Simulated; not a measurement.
The pair A = C2H4 (SMILES C=C) (first 6 atoms), B = AsH3 (SMILES [AsH3]); geometry from B3LYP-D3(BJ)/def2-TZVP.
(charge 0, multiplicity 1):
| atom | x (Å) | y (Å) | z (Å) |
|---|---|---|---|
| C | 0.3599 | 0.4481 | 0.1643 |
| C | -0.4692 | -0.5805 | 0.0653 |
| H | 1.3824 | 0.3236 | 0.4994 |
| H | 0.0490 | 1.4562 | -0.0819 |
| H | -1.4932 | -0.4576 | -0.2661 |
| H | -0.1575 | -1.5875 | 0.3151 |
| As | 0.0957 | -0.3960 | 3.7496 |
| H | -1.2786 | -0.8997 | 3.3271 |
| H | -0.2935 | 1.0544 | 3.4932 |
| H | -0.3180 | -0.3120 | 5.2182 |

Frozen-core correlation. Filled d and f shells under p-block atoms count as core. MP2 and its Hartree–Fock in aug-cc-pVTZ are density fitted.

Codes used: unnamed code (Gaussian basis) for Hartree–Fock, density functionals and correlated methods. Each number belongs to the level named beside it.

The counterpoise-corrected interaction energy is E(AB) − E(A in the pair's basis) − E(B in the pair's basis). Total energies (hartree):

```csv
level,AB,A in the pair's basis,B in the pair's basis
HF/aug-cc-pVDZ,-2313.9429986,-78.0438420,-2235.9004833
MP2/aug-cc-pVDZ,-2314.3625253,-78.3285181,-2236.0321027
HF/aug-cc-pVTZ,-2314.0371190,-78.0649129,-2235.9735709
MP2/aug-cc-pVTZ,-2314.5409095,-78.4045422,-2236.1340791
CCSD(T)/aug-cc-pVDZ,-2314.4349938,-78.3687386,-2236.0647529
```

Q: Work out the counterpoise-corrected interaction energy at the basis-set limit: extrapolate the MP2 correlation part as X⁻³, take Hartree–Fock from the larger set, and add the CCSD(T) − MP2 difference of aug-cc-pVDZ.

A: 
1. Differences (1 hartree = 627.509 kcal/mol): HF/aug-cc-pVDZ 0.833; MP2/aug-cc-pVDZ -1.195; HF/aug-cc-pVTZ 0.856; MP2/aug-cc-pVTZ -1.436; CCSD(T)/aug-cc-pVDZ -0.943.
2. Correlation parts, MP2 less HF: -2.028 in aug-cc-pVDZ (X = 2), -2.292 in aug-cc-pVTZ (X = 3).
3. Limit (3³·(-2.292) − 2³·(-2.028))/(3³ − 2³) = -2.404; with HF/aug-cc-pVTZ it gives -1.547.
4. CCSD(T) less MP2 in aug-cc-pVDZ: 0.252.
Result: -1.29 kcal/mol, against -1.20 at MP2/aug-cc-pVDZ. It is an estimate of this method's limit, not of the exact value.

The program is a code for electronic structure.
